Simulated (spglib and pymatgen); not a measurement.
## Y$_{2}$InNi$_{2}$: one structure

An unreduced description of a crystal follows.

```
Y2InNi2
1.0
    1.19068     7.20280     0.76049
   -1.76694    13.70978     4.83696
    4.84545     6.57026     1.02926
In Ni Y
1 2 2
Direct
  0.71013   0.02166   0.43053
  0.91017   0.82162   0.23049
  0.51009   0.22170   0.63057
  0.57327   0.65852   0.56739
  0.84699   0.38480   0.29367
```

Find the space group, the conventional cell and the occupied Wyckoff positions.

Orthorhombic, point group mmm, Pearson symbol oS10; the primitive cell holds 5 atoms. Sites, in one of the equivalent choices of origin:

Space group Cmmm (No. 65); a = 3.8547 Å, b = 14.1650 Å, c = 3.7188 Å, α = 90.00°, β = 90.00°, γ = 90.00°

```csv
atom,site,symmetry,x,y,z
Y,4j,m2m,0.5000,0.1369,0.5000
In,2a,mmm,0.0000,0.0000,0.0000
Ni,4i,m2m,0.0000,0.2000,0.0000
```

Structure: Materials Project mp-569523, relaxed with DFT. By spglib and pymatgen, symprec 0.01 Å.
